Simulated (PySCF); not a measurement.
C2H3ClO2Si, SMILES O1[SiH](Cl)OC=C1. Heavy atoms are numbered as in [Cl:1][SiH:2]1[O:3][CH:4]=[CH:5][O:6]1. Hydrogens are named by the atom that carries them.

Geometry optimised at PBE0-D3(BJ)/def2-SVP. The structure was generated by enumeration, and PubChem lists no compound with its InChIKey, so it may never have been made.

Calculation: PBE0/pcSseg-1 in PySCF.

GIAO shieldings, no solvent; atoms alike by connectivity are averaged. δ = σ(ref) − σ: ³⁵Cl against HCl (σ = 945.9 ppm); ²⁹Si against TMS (σ = 352.7 ppm); ¹⁷O against H2O (σ = 334.2 ppm); ¹³C against TMS (σ = 186.3 ppm); ¹H against TMS (σ = 31.56 ppm), references at their B3LYP-D3(BJ)/def2-TZVP geometries, non-relativistic (without spin–orbit terms, shifts of atoms bonded to Cl or Br come out too high).

```csv
atoms,nucleus,count,δ (ppm)
Cl1,³⁵Cl,1,120.9
Si2 (SiH),²⁹Si,1,(withheld)
O3,¹⁷O,2,(withheld)
C4 (CH),¹³C,2,140.4
H on C4,¹H,2,7.01
H on Si2,¹H,1,(withheld)
```

### Question
Complete the blanks. (The exact figures need the calculation; the answer reports its results.)

### Answer

- H on Si2, δ (ppm): 6.07
- Si2 (SiH), δ (ppm): -1.8
- O3, δ (ppm): 132.9
